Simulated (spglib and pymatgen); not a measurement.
```yaml
crystal:
  lattice:
    - [4.11642, 0.00000, 0.00000]
    - [0.00000, 4.11642, 0.00000]
    - [0.00000, 0.00000, 14.05131]
  atoms:
    - { symbol: Sr, position: [0.50000, 0.50000, 0.89990] }
    - { symbol: Sr, position: [0.00000, 0.00000, 0.10650] }
    - { symbol: Sr, position: [0.00000, 0.00000, 0.59550] }
    - { symbol: Ca, position: [0.50000, 0.50000, 0.40350] }
    - { symbol: Cl, position: [0.50000, 0.50000, 0.18650] }
    - { symbol: Cl, position: [0.50000, 0.50000, 0.67320] }
    - { symbol: Cl, position: [0.00000, 0.00000, 0.32670] }
    - { symbol: Cl, position: [0.00000, 0.00000, 0.81820] }
    - { symbol: F, position: [0.50000, 0.00000, 0.00190] }
    - { symbol: F, position: [0.00000, 0.50000, 0.00190] }
    - { symbol: F, position: [0.50000, 0.00000, 0.49310] }
    - { symbol: F, position: [0.00000, 0.50000, 0.49310] }
```

Question: Find the space group, the conventional cell and the occupied Wyckoff positions.

Answer: Tetragonal, point group 4mm, Pearson symbol tP12; the primitive cell holds 12 atoms. Sites, in one of the equivalent choices of origin:

Space group P4mm (No. 99); a = b = 4.1164 Å, c = 14.0513 Å, α = β = γ = 90.00°

```tsv
atom	site	symmetry	x	y	z
Sr	1b	4mm	0.5000	0.5000	0.8999
Sr	1a	4mm	0.0000	0.0000	0.1065
Sr	1a	4mm	0.0000	0.0000	0.5955
Ca	1b	4mm	0.5000	0.5000	0.4035
Cl	1b	4mm	0.5000	0.5000	0.1865
Cl	1b	4mm	0.5000	0.5000	0.6732
Cl	1a	4mm	0.0000	0.0000	0.3267
Cl	1a	4mm	0.0000	0.0000	0.8182
F	2c	2mm.	0.0000	0.5000	0.0019
F	2c	2mm.	0.0000	0.5000	0.4931
```

The structure is the DFT-relaxed one (GGA, GGA+U or r2SCAN) of Materials Project entry mp-1218392. Worked out with spglib and pymatgen to 0.01 Å.
